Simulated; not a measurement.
Someone proposes this structure and relaxes it. [ZrCl2(CH3)]+, start shape: pyramidal, angles summing to 284°.

```xyz
7

Zr     0.4987     0.8638     1.2412
Cl     2.8063     0.8638    -0.2007
Cl    -0.6551     2.8623    -0.2007
C     -0.5468    -0.9471    -0.0654
H      0.1012    -1.2143    -0.9001
H     -0.6939    -1.8182     0.5731
H     -1.5105    -0.6104    -0.4475
```
Charge +1, spin multiplicity 1.

The numbers are results of B3LYP (VWN5)-D3(BJ)/def2-TZVP with def2 ECPs, restricted, not measurements.

After 15 energy evaluations the energy has fallen by 294.8 kJ/mol and the intended bonds are there, in a shape that is pyramidal, angles summing to 315°. The end point (Cs): minimum.

Final distances Zr1–Cl2 2.274 Å, Zr1–Cl3 2.274 Å, Zr1–C4 2.138 Å; angles at Zr1 103, 103, 109°.

Bonds are judged by distance (1.2 times the sum of covalent radii, 1.32 for bridging hydrogen, 1.5 where pieces are held stiffly; atoms across a flat four-ring of two O, N, S or halogen bridges, and doubly bridged s-block atoms, are not joined).
